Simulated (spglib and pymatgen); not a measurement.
Space group Pmmn, origin choice 1 (No. 59); a = 10.9876 Å, b = 18.3853 Å, c = 7.2247 Å, α = β = γ = 90.00°

| atom | site | symmetry | x | y | z |
|---|---|---|---|---|---|
| Ba | 2b | mm2 | 0.0000 | 0.5000 | 0.0764 |
| Ba | 8g | 1 | 0.2290 | 0.1245 | 0.5425 |
| Ba | 4e | m.. | 0.0000 | 0.2140 | 0.0410 |
| Ga | 4f | .m. | 0.1806 | 0.0000 | 0.0578 |
| Ga | 4e | m.. | 0.5000 | 0.1275 | 0.2588 |
| Sb | 4e | m.. | 0.0000 | 0.2571 | 0.5206 |
| Sb | 8g | 1 | 0.2898 | 0.1322 | 0.0455 |
| Sb | 2a | mm2 | 0.0000 | 0.0000 | 0.7883 |
| Sb | 2a | mm2 | 0.0000 | 0.0000 | 0.3304 |
| Sb | 2b | mm2 | 0.5000 | 0.0000 | 0.4562 |

Task: Which lines does a powder of this crystal give with neutron radiation (λ = 1.5401 Å)?

Result: Simulated powder pattern, neutron, λ = 1.5401 Å (kinematic, ideal powder, no thermal factors, coherent scattering alone; the 30 strongest lines at most, above 1 %, up to 2θ = 90°):

| 2θ (°) | d (Å) | I/Imax (%) | hkl |
|---|---|---|---|
| 13.15 | 6.724 | 24 | (011) |
| 24.31 | 3.657 | 24 | (141) |
| 24.62 | 3.612 | 43 | (002) |
| 25.23 | 3.525 | 87 | (240) |
| 28.39 | 3.140 | 21 | (151) |
| 29.56 | 3.018 | 28 | (202) |
| 29.81 | 2.994 | 25 | (132) |
| 29.97 | 2.978 | 53 | (212) |
| 30.99 | 2.883 | 61 | (331) |
| 31.15 | 2.868 | 23 | (222) |
| 32.56 | 2.747 | 67 | (400) |
| 35.54 | 2.523 | 100 | (242) |
| 37.90 | 2.372 | 60 | (332) |
| 39.15 | 2.298 | 66 | (080) |
| 42.86 | 2.108 | 23 | (352) |
| 45.74 | 1.981 | 45 | (272)+(153) |
| 47.50 | 1.912 | 21 | (541)+(333) |
| 49.39 | 1.843 | 26 | (343) |
| 49.81 | 1.828 | 37 | (282) |
| 49.91 | 1.825 | 29 | (551) |
| 51.81 | 1.763 | 41 | (480) |
| 53.83 | 1.701 | 21 | (640) |
| 55.21 | 1.662 | 26 | (144) |
| 60.04 | 1.539 | 37 | (642) |
| 62.33 | 1.488 | 42 | (3 11 1)+(731) |
| 66.66 | 1.401 | 38 | (3 11 2)+(732) |
| 70.44 | 1.335 | 29 | (544) |
| 78.35 | 1.219 | 20 | (3 12 3) |
| 82.00 | 1.174 | 21 | (216) |
| 82.52 | 1.168 | 21 | (545) |

Structure: Materials Project mp-28314, relaxed with DFT. (spglib and pymatgen; tolerance 0.01 Å.)
